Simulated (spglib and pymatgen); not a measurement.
Simulated powder pattern, Fe Kα, λ = 1.93735 Å (kinematic, ideal powder, no thermal factors, no anomalous dispersion; the 14 strongest lines at most, above 1 %, up to 2θ = 90°):

```csv
2θ (°),I/Imax (%)
34.37,22
38.06,11
43.89,16
44.15,60
46.95,100
49.39,43
56.90,6.0
64.61,16
66.02,16
74.71,19
75.27,5.7
76.78,18
81.40,5.9
85.43,19
```

Which structure gives this pattern?
A) Dy2Ni2Sn, P4/mbm (No. 127), a = b = 7.3317 Å, c = 3.6251 Å, α = β = γ = 90.00°
B) BaNiSn3, I4mm (No. 107), a = b = 4.8380 Å, c = 11.0111 Å, α = β = γ = 90.00°
C) Pr2Ni2Sn, Immm (No. 71), a = 4.3683 Å, b = 5.7419 Å, c = 8.6742 Å, α = β = γ = 90.00°
D) Nd2Ni2Sn, Immm (No. 71), a = 4.3513 Å, b = 5.7098 Å, c = 8.5682 Å, α = β = γ = 90.00°

A, Dy2Ni2Sn, P4/mbm (No. 127), a = b = 7.3317 Å, c = 3.6251 Å, α = β = γ = 90.00°

Other candidates: Nd2Ni2Sn, DFT-relaxed, Materials Project mp-1207129; BaNiSn3, DFT-relaxed, Materials Project mp-11879; Pr2Ni2Sn, DFT-relaxed, Materials Project mp-1068489.

The structure is the DFT-relaxed one (GGA, GGA+U or r2SCAN) of Materials Project entry mp-1079840. Analysis: spglib and pymatgen, 0.01 Å.
